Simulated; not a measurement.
# SnGe2 (model cell, started as cuprite): following an unstable mode, part 2 of 2

Aim: this structure of SnGe2 (model cell, started as cuprite) is to be tested for unstable modes, and one is followed downhill.

DFT PBEsol, scalar-relativistic, plane waves, PAW.

So far, highest frequency on the path or at a solved wavevector (cm⁻¹): step 2 (response at finite wavevector) 259. Also lowest frequency on the path (cm⁻¹): step 2 -125.

The structure was built from a prototype and need not be the compound's stable phase.

## (4) The mode frozen in, largest atomic shift 0.6 Å

The atoms are moved along the unstable eigenvector, the largest shift by 0.6 Å, with the cell fixed.

The input, input.yaml:

```yaml
crystal:
  lattice:
    - [5.9457589544, 5.9457589544, 0.0]
    - [5.9457589544, 0.0, 5.9457589544]
    - [5.9457589544, 0.0, -5.9457589544]
  atoms:
    - { symbol: Sn, position: [0.0347909704, 0.4826045148, 0.4826045148] }
    - { symbol: Sn, position: [-0.0347909704, 0.0173954852, 1.0173954852] }
    - { symbol: Sn, position: [0.4652090296, 0.2673954852, 0.7673954852] }
    - { symbol: Sn, position: [0.5347909704, 0.7326045148, 0.2326045148] }
    - { symbol: Ge, position: [0.3234218406, 0.0393374789, 0.8382890797] }
    - { symbol: Ge, position: [0.1765781594, 0.7106625211, 0.4117109203] }
    - { symbol: Ge, position: [0.8234218406, 0.0882890797, 0.7893374789] }
    - { symbol: Ge, position: [0.6765781594, 0.6617109203, 0.4606625211] }
    - { symbol: Ge, position: [0.3234218406, 0.6372406805, 0.8382890797] }
    - { symbol: Ge, position: [0.1765781594, 0.1127593195, 0.4117109203] }
    - { symbol: Ge, position: [0.8234218406, 0.0882890797, 0.3872406805] }
    - { symbol: Ge, position: [0.6765781594, 0.6617109203, 0.8627593195] }
kpoints:
  mp_grid: { grid: [6, 6, 6] }
hamiltonian:
  xc: pbesol
scf:
  occupations: { method: methfessel_paxton, width: 0.2 }
output:
  forces: true
  stress: true
  eigenvalues: true
```

Started as:

```sh
> dft run input.yaml --threads 8 --pin off --max-ram 14336MiB --backend cpu --events-out ev --progress --plain --runs-dir out
```

Numbers of over 12 decimals in the logs are rounded to 6 here.

What it wrote:

```text
[...]
Crystal: 12 atoms, lattice volume = 420.390 Å³
Basis set: ecut = 420 eV, 8099 PW (Γ), exchange–correlation on 120×120×120 points (8 copies of the dense FFT grid, shifted against one another)
Bands: 101, of which v1, the nominal top of the filled ones, is band 84 counted from 1 (83 counted from 0)
Symmetry: 16 space group operations
[...]
k-points: 30 of 216
[...]
k-point 0: bands = [... 80 lower, 4.7787, 4.7787, 4.8345, 4.8345, 5.3933, 5.4711, 5.9341, 6.3863, ... 13 higher]
  k-point 1: bands = [... 80 lower, 4.4487, 4.6155, 4.8075, 4.8319, 5.5277, 5.7056, 5.7071, 6.0631, ... 13 higher]
  k-point 2: bands = [... 80 lower, 4.1822, 4.3901, 4.6854, 4.7573, 5.1874, 5.2896, 5.5932, 5.9936, ... 13 higher]
  k-point 29: bands = [... 80 lower, 4.1831, 4.1831, 4.2576, 4.2576, 4.6563, 4.6563, 5.2379, 5.2379, ... 13 higher]
[key lines of the parts left out:]
SCF converged after 7 iterations
Free energy (F): -57818.748075 eV
Fermi energy:    4.873521 eV
P = ⅓ Tr σ = -3.8809 GPa (-38.809 kbar)
```

It took 17 s on 8 threads of Arm Neoverse N1, shared host; peak memory 2.5 GiB.

This step gave:

| Quantity | Value |
| --- | --- |
| pressure | -3.881 GPa |
| energy from the undistorted cell | -472.2 meV/atom |

The energy, extrapolated to zero smearing, is -472.20 meV/atom against the undistorted cell.

The run ends at a pressure of -3.88 GPa, with forces up to 1.7 eV/Å.

## (5) Energy along the mode, all amplitudes (two of the runs are shown above)

An imaginary frequency means negative curvature, so the energy should fall and then rise again as anharmonic terms take over.

This step gave:

```yaml
depth_at_the_lowest_point_sampled: 472.2 meV/atom
largest_atomic_shift_at_that_point: 0.6 Å
```

Table of energy from the parent by largest atomic shift:

| largest atomic shift (Å) | energy from the parent (meV/atom) |
| --- | --- |
| 0.000 | 0 |
| 0.040 | -2.38 |
| 0.080 | -9.64 |
| 0.140 | -30.3 |
| 0.220 | -76.1 |
| 0.320 | -158 |
| 0.450 | -297 |
| 0.600 | -472 |

Displacement at unit largest shift by atom:

| atom | x (Å) | y (Å) | z (Å) | size |
| --- | --- | --- | --- | --- |
| Sn1 | 0.00 | 0.34 | 0.00 | 0.34 |
| Sn2 | 0.00 | -0.34 | 0.00 | 0.34 |
| Sn3 | 0.00 | -0.34 | 0.00 | 0.34 |
| Sn4 | 0.00 | 0.34 | 0.00 | 0.34 |
| Ge5 | -0.48 | 0.73 | -0.48 | 1.00 |
| Ge6 | 0.48 | -0.73 | 0.48 | 1.00 |
| Ge7 | -0.48 | 0.73 | 0.48 | 1.00 |
| Ge8 | 0.48 | -0.73 | -0.48 | 1.00 |
| Ge9 | 0.48 | 0.73 | 0.48 | 1.00 |
| Ge10 | -0.48 | -0.73 | -0.48 | 1.00 |
| Ge11 | 0.48 | 0.73 | -0.48 | 1.00 |
| Ge12 | -0.48 | -0.73 | 0.48 | 1.00 |

The lowest of the steps tried is the last one, at 0.6 Å, 472 meV/atom below the parent; the bottom of the well need not coincide with a step.

## (6) Relaxation from the frozen mode

Starting from the lowest point found, all atoms and the cell are let go, so that strain and other modes of the same symmetry can join in.

Changes to input.yaml since step 4:

```diff
@@ -28 +28,6 @@
   eigenvalues: true
+relax:
+  adjacent_minimum: "off"
+  f_tol: 0.002
+  max_steps: 120
+  cell: { stress_tol: 0.03 }
```

What it wrote:

```text
[...]
Crystal: 12 atoms, lattice volume = 420.390 Å³
Basis set: ecut = 420 eV, 8099 PW (Γ), exchange–correlation on 120×120×120 points (8 copies of the dense FFT grid, shifted against one another)
Bands: 101, of which v1, the nominal top of the filled ones, is band 84 counted from 1 (83 counted from 0)
Symmetry: 16 space group operations
[...]
k-points: 30 of 216
[...]
SCF iter   1: F=—  HF=-57818.768375 eV  |F-HF|=—  |Δ(HF+E_count)|=         —  Δρ=2.62e-3  dr2=4.77e-2  ethr=1.77e-3  ⟨swp⟩=6.1  Hψ=11013  notcnv=0
[...]
SCF iter   7: F=-57818.748075 eV  HF=-57818.748075 eV  |F-HF|=2.40e-8  |Δ(HF+E_count)|=   8.57e-8  S|Δr|=    0.00e0  Δρ=2.54e-6  dr2=3.15e-8  ethr=5.95e-11  ⟨swp⟩=10.6  Hψ=14102  notcnv=0
SCF 1 converged in 7 iterations: F = -57818.748075 eV  dr2 = 3.15e-8
[...]
relax step   1: F+E_penalty+E_count = -57818.74807522 eV  Δ(F+E_penalty+E_count) = +0.000e0 eV  max|allowed force component| = 1.193e0 eV/Å  Δτ_max = 0.0000 Å  P = -3.881 GPa  Ω = 420.390 Å³  (7 SCF iters, dr2 threshold 1.00e-7 eV, accepted)
Crystal: 12 atoms, lattice volume = 393.867 Å³
Basis set: ecut = 420 eV, 7743 PW (Γ), exchange–correlation on 120×120×120 points (8 copies of the dense FFT grid, shifted against one another)
[...]
SCF iter   6: F=-57821.719447 eV  HF=-57821.719447 eV  |F-HF|=3.70e-7  |Δ(HF+E_count)|=   9.58e-6  S|Δr|=    0.00e0  Δρ=1.86e-5  dr2=1.19e-6  ethr=7.14e-10  ⟨swp⟩=6.3  Hψ=14877  notcnv=0
SCF 2 converged in 6 iterations: F = -57821.719447 eV  dr2 = 1.19e-6
[...]
relax step   2: F+E_penalty+E_count = -57821.71944738 eV  Δ(F+E_penalty+E_count) = -2.971e0 eV  max|allowed force component| = 9.576e-1 eV/Å  Δτ_max = 0.1984 Å  P = -2.758 GPa  Ω = 393.867 Å³  energy of the carried Pulay correction = +3.311e-3 eV  (6 SCF iters, dr2 threshold 1.20e-6 eV, accepted)
Crystal: 12 atoms, lattice volume = 372.406 Å³
Basis set: ecut = 420 eV, 7311 PW (Γ), exchange–correlation on 120×120×120 points (8 copies of the dense FFT grid, shifted against one another)
[...]
SCF iter   6: F=-57822.408872 eV  HF=-57822.408872 eV  |F-HF|=5.47e-7  |Δ(HF+E_count)|=   7.10e-8  S|Δr|=    0.00e0  Δρ=1.59e-5  dr2=7.09e-7  ethr=7.14e-10  ⟨swp⟩=10.8  Hψ=16352  notcnv=0
SCF 3 converged in 6 iterations: F = -57822.408872 eV  dr2 = 7.09e-7
[...]
relax step   3: F+E_penalty+E_count = -57822.40887206 eV  Δ(F+E_penalty+E_count) = -6.894e-1 eV  max|allowed force component| = 6.638e-1 eV/Å  Δτ_max = 0.1947 Å  P = +1.504 GPa  Ω = 372.406 Å³  energy of the carried Pulay correction = +6.153e-3 eV  (6 SCF iters, dr2 threshold 1.20e-6 eV, accepted)
[... from here on, the SCF cycles and remarks between the steps are left out ...]
relax step   4: F+E_penalty+E_count = -57822.73661794 eV  Δ(F+E_penalty+E_count) = -3.277e-1 eV  max|allowed force component| = 2.440e-1 eV/Å  Δτ_max = 0.0919 Å  P = -0.281 GPa  Ω = 380.546 Å³  energy of the carried Pulay correction = +5.057e-3 eV  (6 SCF iters, dr2 threshold 1.20e-6 eV, accepted)
relax step   5: F+E_penalty+E_count = -57822.96844605 eV  Δ(F+E_penalty+E_count) = -2.318e-1 eV  max|allowed force component| = 6.743e-2 eV/Å  Δτ_max = 0.1909 Å  P = +0.135 GPa  Ω = 394.040 Å³  energy of the carried Pulay correction = +3.289e-3 eV  (7 SCF iters, dr2 threshold 1.20e-6 eV, accepted)
relax step   6: F+E_penalty+E_count = -57823.13404658 eV  Δ(F+E_penalty+E_count) = -1.656e-1 eV  max|allowed force component| = 1.444e-1 eV/Å  Δτ_max = 0.1344 Å  P = +0.230 GPa  Ω = 405.443 Å³  energy of the carried Pulay correction = +1.840e-3 eV  (7 SCF iters, dr2 threshold 1.20e-6 eV, accepted)
relax step   7: F+E_penalty+E_count = -57823.21867519 eV  Δ(F+E_penalty+E_count) = -8.463e-2 eV  max|allowed force component| = 6.041e-2 eV/Å  Δτ_max = 0.0745 Å  P = +0.027 GPa  Ω = 410.886 Å³  energy of the carried Pulay correction = +1.162e-3 eV  (6 SCF iters, dr2 threshold 1.20e-6 eV, accepted)
relax step   8: F+E_penalty+E_count = -57823.21154590 eV  Δ(F+E_penalty+E_count) = +7.129e-3 eV  max|allowed force component| = 2.355e-1 eV/Å  Δτ_max = 0.1622 Å  P = +0.321 GPa  Ω = 420.411 Å³  energy of the carried Pulay correction = -2.541e-6 eV  (7 SCF iters, dr2 threshold 2.28e-7 eV, rejected (line search))
relax step   9: F+E_penalty+E_count = -57823.23849333 eV  Δ(F+E_penalty+E_count) = -1.982e-2 eV  max|allowed force component| = 6.937e-3 eV/Å  Δτ_max = 0.0716 Å  P = +0.028 GPa  Ω = 415.681 Å³  energy of the carried Pulay correction = +5.725e-4 eV  (9 SCF iters, accepted)
relax step  10: F+E_penalty+E_count = -57823.23899525 eV  Δ(F+E_penalty+E_count) = -5.019e-4 eV  max|allowed force component| = 3.512e-3 eV/Å  Δτ_max = 0.0120 Å  P = -0.006 GPa  Ω = 416.797 Å³  energy of the carried Pulay correction = +4.361e-4 eV  (6 SCF iters, dr2 threshold 1.22e-8 eV, accepted)
relax step  11: F+E_penalty+E_count = -57823.23899841 eV  Δ(F+E_penalty+E_count) = -3.167e-6 eV  max|allowed force component| = 3.191e-4 eV/Å  Δτ_max = 0.0017 Å  P = +0.002 GPa  Ω = 416.860 Å³  energy of the carried Pulay correction = +4.285e-4 eV  (5 SCF iters, dr2 threshold 7.71e-10 eV, accepted)
relax step  12: F+E_penalty+E_count = -57823.24417147 eV  Δ(F+E_penalty+E_count) = -5.173e-3 eV  max|allowed force component| = 8.547e-4 eV/Å  Δτ_max = 0.0000 Å  P = +0.034 GPa  Ω = 416.860 Å³  stress off target by 9.32e-2 GPa  SCF on the basis re-selected at this cell (its energy is not comparable with the rows above)  (9 SCF iters)
relax step  13: F+E_penalty+E_count = -57823.24457996 eV  Δ(F+E_penalty+E_count) = -4.085e-4 eV  max|allowed force component| = 4.301e-3 eV/Å  Δτ_max = 0.0085 Å  P = +0.019 GPa  Ω = 417.662 Å³  energy of the carried Pulay correction = -1.100e-4 eV  (6 SCF iters, dr2 threshold 2.17e-8 eV, accepted)
relax step  14: F+E_penalty+E_count = -57823.24457115 eV  Δ(F+E_penalty+E_count) = +8.807e-6 eV  max|allowed force component| = 1.505e-3 eV/Å  Δτ_max = 0.0032 Å  P = -0.002 GPa  Ω = 418.105 Å³  energy of the carried Pulay correction = -1.682e-4 eV  (6 SCF iters, dr2 threshold 1.16e-9 eV, accepted)
[...]
SCF iter   8: F=-57823.244733 eV  HF=-57823.244733 eV  |F-HF|=7.28e-11  |Δ(HF+E_count)|=   4.99e-9  S|Δr|=    0.00e0  Δρ=2.54e-8  dr2=7.28e-12  ethr=1.00e-12  ⟨swp⟩=5.8  Hψ=10133  notcnv=0
SCF 15 converged in 8 iterations: F = -57823.244733 eV  dr2 = 7.28e-12
relax step  15: F+E_penalty+E_count = -57823.24473347 eV  Δ(F+E_penalty+E_count) = -1.623e-4 eV  max|allowed force component| = 1.514e-3 eV/Å  Δτ_max = 0.0000 Å  P = -0.002 GPa  Ω = 418.105 Å³  stress off target by 1.76e-3 GPa  SCF on the basis re-selected at this cell (its energy is not comparable with the rows above)  (8 SCF iters)
[...]
SCF converged after 8 iterations
[...]
Free energy (F): -57823.244733 eV
[...]
Internal energy: -57823.251501 eV  (E = F + TS)
E sigma→0 (E₀):  -57823.246425 eV
Entropy (-TS):   0.006768 eV (0.564 meV/atom)
Fermi energy:    4.824053 eV
[...]
--- Forces (eV/Å), atoms counted from 1 ---
  atom   1  Sn     0.00000000    -0.00098355    -0.00000000
  atom   2  Sn     0.00000000     0.00098355    -0.00000000
  atom   3  Sn    -0.00000000     0.00098355     0.00000000
  atom   4  Sn     0.00000000    -0.00098355     0.00000000
  atom   5  Ge    -0.00151440    -0.00017665    -0.00151440
  atom   6  Ge     0.00151440     0.00017665     0.00151440
  atom   7  Ge    -0.00151440    -0.00017665     0.00151440
  atom   8  Ge     0.00151440     0.00017665    -0.00151440
  atom   9  Ge     0.00151440    -0.00017665     0.00151440
  atom  10  Ge    -0.00151440     0.00017665    -0.00151440
  atom  11  Ge     0.00151440    -0.00017665    -0.00151440
  atom  12  Ge    -0.00151440     0.00017665     0.00151440
  max |Σ_I F_I| component: 4.34e-18 eV/Å
--- Stress (GPa, compression-positive) ---
       -0.001760      -0.000000      -0.000000
       -0.000000      -0.001547       0.000000
       -0.000000       0.000000      -0.001760
  P = ⅓ Tr σ = -0.0017 GPa (-0.017 kbar)
--- Band table (eV; the first three rows and the last of 30) ---
  k-point 0: bands = [... 80 lower, 3.9088, 3.9088, 4.0625, 4.6922, 4.6922, 5.4733, 5.9439, 6.5720, ... 13 higher]
  k-point 1: bands = [... 80 lower, 3.7636, 3.8373, 4.1726, 4.7135, 4.9954, 5.7543, 6.0631, 6.5154, ... 13 higher]
  k-point 2: bands = [... 80 lower, 3.7163, 4.0601, 4.1303, 4.7040, 5.2238, 5.7278, 6.0966, 6.5363, ... 13 higher]
  k-point 29: bands = [... 80 lower, 3.8372, 3.8372, 4.4155, 4.4155, 5.6977, 5.6977, 5.7047, 5.7047, ... 13 higher]
--- Relaxed structure (13 steps of the walk, 12 accepted, 2 SCFs on fresh bases) ---
  F+E_penalty+E_count = -57823.24473347 eV   max|allowed force component| = 1.514e-3 eV/Å   (the final SCF, on the basis selected at the relaxed cell)
  cell:  # Å, volume = 418.1049 Å³
    - [5.649371, 6.550207, 0]
    - [5.649371, 0, 5.649371]
    - [5.649371, 0, -5.649371]
  atoms:
    - { symbol: Sn, position: [-0.074380, 0.537190, 0.537190] }
    - { symbol: Sn, position: [0.074380, -0.037190, 0.962810] }
    - { symbol: Sn, position: [0.574380, 0.212810, 0.712810] }
    - { symbol: Sn, position: [0.425620, 0.787190, 0.287190] }
    - { symbol: Ge, position: [0.409360, -0.009607, 0.795320] }
    - { symbol: Ge, position: [0.090640, 0.759607, 0.454680] }
    - { symbol: Ge, position: [0.909360, 0.045320, 0.740393] }
    - { symbol: Ge, position: [0.590640, 0.704680, 0.509607] }
    - { symbol: Ge, position: [0.409360, 0.600247, 0.795320] }
    - { symbol: Ge, position: [0.090640, 0.149753, 0.454680] }
    - { symbol: Ge, position: [0.909360, 0.045320, 0.350247] }
    - { symbol: Ge, position: [0.590640, 0.704680, 0.899753] }
```

Run time: 5.5 min. Hardware: 8 threads; peak memory 2.6 GiB.

Step by step:

| step | energy less that of the first step (eV) | largest force component (eV/Å) | pressure (GPa) | volume (Å³) |
| --- | --- | --- | --- | --- |
| 1 | 0.0000 | 1.1934 | -3.88 | 420.39 |
| 2 | -2.9714 | 0.9576 | -2.76 | 393.87 |
| 3 | -3.6608 | 0.6638 | 1.50 | 372.41 |
| 4 | -3.9885 | 0.2440 | -0.28 | 380.55 |
| 5 | -4.2204 | 0.0674 | 0.14 | 394.04 |
| 6 | -4.3860 | 0.1444 | 0.23 | 405.44 |
| 7 | -4.4706 | 0.0604 | 0.03 | 410.89 |
| 8 | -4.4635 | 0.2355 | 0.32 | 420.41 |
| 9 | -4.4904 | 0.0069 | 0.03 | 415.68 |
| 10 | -4.4909 | 0.0035 | -0.01 | 416.80 |
| 11 | -4.4909 | 0.0003 | 0.00 | 416.86 |
| 12* | -4.4961 | 0.0009 | 0.03 | 416.86 |
| 13 | -4.4965 | 0.0043 | 0.02 | 417.66 |
| 14 | -4.4965 | 0.0015 | 0.00 | 418.10 |
| 15* | -4.4967 | 0.0015 | 0.00 | 418.10 |

Relaxation steps marked * repeat the geometry before them on a plane-wave basis chosen anew for their cell, so energy and pressure can jump there. Relaxation step 8 was tried and not accepted.

The run keeps the 16 symmetry operations that it works with, so distortions that break them were not tested.

| conventional cell, symmetrised | before | after | change |
| --- | --- | --- | --- |
| a (Å) | 8.409 | 7.989 | -5.0 % |
| b (Å) | 8.409 | 7.989 | -5.0 % |
| c (Å) | 11.892 | 13.100 | +10.2 % |
| volume (Å³/atom) | 35.03 | 34.84 | -0.5 % |

The atoms that moved most (Å, as changes of fractional coordinates times the final cell):

| atom | dx | dy | dz | length |
| --- | --- | --- | --- | --- |
| Sn2 | 0.000 | 0.715 | 0.000 | 0.715 |
| Sn4 | 0.000 | -0.715 | 0.000 | 0.715 |
| Sn3 | 0.000 | 0.715 | 0.000 | 0.715 |
| Sn1 | 0.000 | -0.715 | 0.000 | 0.715 |
| Ge12 | -0.034 | -0.563 | 0.034 | 0.565 |
| Ge11 | 0.034 | 0.563 | -0.034 | 0.565 |
| Ge8 | 0.034 | -0.563 | -0.034 | 0.565 |
| Ge7 | -0.034 | 0.563 | 0.034 | 0.565 |

Final coordinates:

```cif
data_structure
_symmetry_space_group_name_H-M 'P 1'
_symmetry_Int_Tables_number 1
_cell_length_a 8.6499
_cell_length_b 7.9894
_cell_length_c 7.9894
_cell_angle_alpha 90.000
_cell_angle_beta 62.495
_cell_angle_gamma 62.495
_cell_volume 418.10
loop_
_atom_site_label
_atom_site_type_symbol
_atom_site_fract_x
_atom_site_fract_y
_atom_site_fract_z
_atom_site_occupancy
Sn1 Sn 0.92562 0.53719 0.53719 1
Sn2 Sn 0.07438 0.96281 0.96281 1
Sn3 Sn 0.57438 0.21281 0.71281 1
Sn4 Sn 0.42562 0.78719 0.28719 1
Ge5 Ge 0.40936 0.99039 0.79532 1
Ge6 Ge 0.09064 0.75961 0.45468 1
Ge7 Ge 0.90936 0.04532 0.74039 1
Ge8 Ge 0.59064 0.70468 0.50961 1
Ge9 Ge 0.40936 0.60025 0.79532 1
Ge10 Ge 0.09064 0.14975 0.45468 1
Ge11 Ge 0.90936 0.04532 0.35025 1
Ge12 Ge 0.59064 0.70468 0.89975 1
```

Numbers from this step:

```yaml
pressure: -0.001689 GPa
volume_per_atom: 34.84 Å³
```

The distorted start has space group I4_1/amd; the relaxation ends in I4_1/amd.

## (7) Results

| Item | Value |
| --- | --- |
| unstable mode of the parent | q = (-0.5, -0.5, -0.5), 125i cm⁻¹ |
| depth at the lowest point sampled | 472 meV/atom |
| largest atomic shift at that point | 0.6 Å |
| space group reached (within 0.01 Å) | I4_1/amd |
| energy gained over the parent (first relaxation, on the mesh of the frozen mode) | 847 meV/atom |
| volume per atom, phase reached | 34.8 Å³ |

In words: Along this mode the structure falls into I4_1/amd, 847 meV/atom below the parent. At the parent's cell the well is 472.2 meV/atom deep on the steps tried, with its lowest point at a shift of 0.6 Å. That is the last step tried, so the steps alone don't bracket the bottom of the well. Relaxing atoms and cell changes the gain by +374.78 meV/atom against the lowest step (energies at zero smearing). The modes of the phase reached were not computed on this path. Of the 4 patterns followed to their end from this parent, this one ends 100 meV/atom above the lowest, Ibam. Each path keeps the symmetry of its pattern, so a lower phase may lie along a pattern not tried. With no gap, or one that is small against the smearing, the frequencies hang on the k mesh and the smearing, most of all near Kohn anomalies. Spin-orbit coupling is left out, which can matter for the heavy elements here. The starting cell was built on a prototype and not taken from a measurement, so the phase need not exist.

[Logs are printed without paths, hosts, clocks, repeated set-up lines and the standing remarks that a program may print on its own settings, such as how far it seeks lower states.]

[Hosts, paths, dates, database ids (printed as entryN), source tags and the programs' standing remarks are cut or masked in the printed files.]
